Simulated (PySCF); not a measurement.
Gas-phase reaction: BF(OH)2 + BF3 → 2 BF2OH

Energies from PySCF, thermal terms from the rigid-rotor harmonic-oscillator model, ideal gas at 1 bar. † marks an energy on the PBE0/def2-TZVP geometry and frequencies; other levels use their own. MP2 and CCSD(T) freeze the core. 6-31G* has spherical d functions here. All species are closed-shell singlets. B3LYP is the form with VWN-RPA correlation. BF(OH)2, BF2OH: computed as isolated molecules; such fragments, hydroxides, amides, oligomers or adducts are transient or little studied in the gas. MP2 isn't extrapolated to the basis-set limit. CCSD(T) isn't extrapolated to the basis-set limit.

```csv
level,"ΔH°(298 K), kJ"
B3LYP/6-31G*,(withheld)
B3LYP/def2-TZVP†,-5
BLYP/def2-TZVP†,-5
CCSD(T)/def2-TZVPP†,-4
MP2/def2-SVP†,(withheld)
PBE0/def2-TZVP,(withheld)
r2SCAN/def2-TZVP†,-5
ωB97X-V/def2-TZVP†,(withheld)
```

### Question
Some entries are withheld; supply them.

### Answer

- B3LYP/6-31G*, ΔH°(298 K), kJ: -4
- MP2/def2-SVP†, ΔH°(298 K), kJ: -4
- PBE0/def2-TZVP, ΔH°(298 K), kJ: -5
- ωB97X-V/def2-TZVP†, ΔH°(298 K), kJ: -5
